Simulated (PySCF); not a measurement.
Gas-phase reaction: 2 C₂H₃ (vinyl) + C₄H₁₀ (n-butane) → 4 C₂H₄

Energies from PySCF, thermal terms from the rigid-rotor harmonic-oscillator model, ideal gas at 1 bar. Table values come from the NASA 1993 polynomials. S°(298 K) at PBE0/def2-TZVP differs from the NASA 1993 table for C₄H₁₀ (n-butane) (-9 J/mol/K); whether the harmonic model or the table's entry is off was not settled. † marks an energy on the PBE0/def2-TZVP geometry and frequencies. Open shells (unrestricted): C₂H₃ (vinyl) (multiplicity 2); the rest are closed-shell singlets. B3LYP is the form with VWN-RPA correlation. The harmonic model lacks anharmonicity and excited electronic states, which grow with temperature; levels with a mode under 35 cm⁻¹ are left out. Internal rotation in C₄H₁₀ (n-butane) is treated as a harmonic vibration of one conformer, which makes the entropy rough. The table's entry may be an old estimate for C₂H₃ (vinyl) (not checked at source).

```tsv
level	ΔH°(298 K), kJ	minus table	ΔG°(2000 K), kJ
table	-263.7	-	-436.5
B3LYP/def2-TZVP†	-262.8	0.9	-448.6
BLYP/def2-TZVP†	-281.7	-18.0	-467.5
M06-2X/def2-TZVP†	-242.6	21.1	-428.4
PBE0/def2-SVP†	-198.1	65.6	-383.9
ωB97X-V/def2-TZVP†	-233.2	30.5	-419.0
```
